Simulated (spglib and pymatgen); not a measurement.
Total pair distribution g(r) of the ideal crystal, all pairs weighted alike, broadened by a Gaussian of σ = 0.08 Å:

(r (Å), g(r)): (2.1, 0.00); (2.2, 0.01); (2.3, 0.15); (2.4, 0.96); (2.5, 1.36); (2.6, 1.34); (2.7, 2.31); (2.8, 1.12); (2.9, 0.17); (3.0, 0.70); (3.1, 1.73); (3.2, 0.90); (3.3, 0.14); (3.4, 0.37); (3.5, 0.69); (3.6, 0.48); (3.7, 1.25); (3.8, 2.28); (3.9, 2.11); (4.0, 3.02); (4.1, 3.65); (4.2, 1.62); (4.3, 0.55); (4.4, 0.14); (4.5, 0.05); (4.6, 0.39); (4.7, 1.24); (4.8, 1.51); (4.9, 0.50); (5.0, 0.09); (5.1, 0.26); (5.2, 0.26); (5.3, 0.06); (5.4, 0.11); (5.5, 0.47); (5.6, 0.49); (5.7, 0.66); (5.8, 1.59); (5.9, 1.63); (6.0, 0.69)

Question: To which candidate does the pair distribution belong?
A) SbRuS, P2₁/c (No. 14), a = 6.2549 Å, b = 6.1874 Å, c = 6.2674 Å, α = γ = 90.00°, β = 111.66°
B) Cs3Sb2I9, P-3m1 (No. 164), a = b = 8.5175 Å, c = 10.5296 Å, α = β = 90.00°, γ = 120.00°
C) SbSI, Pnma (No. 62), a = 8.8445 Å, b = 4.1020 Å, c = 10.5093 Å, α = β = γ = 90.00°
D) TlSbS2, P-1 (No. 2), a = 6.3509 Å, b = 6.4771 Å, c = 7.0299 Å, α = 66.00°, β = 69.25°, γ = 88.81°

Answer: C, SbSI, Pnma (No. 62), a = 8.8445 Å, b = 4.1020 Å, c = 10.5093 Å, α = β = γ = 90.00°

Other candidates: TlSbS2, DFT-relaxed, Materials Project mp-676540; SbRuS, DFT-relaxed, Materials Project mp-1103434; Cs3Sb2I9, DFT-relaxed, Materials Project mp-541014.

Coordinates from mp-23041 of the Materials Project (computed, not measured). By spglib and pymatgen, symprec 0.01 Å.
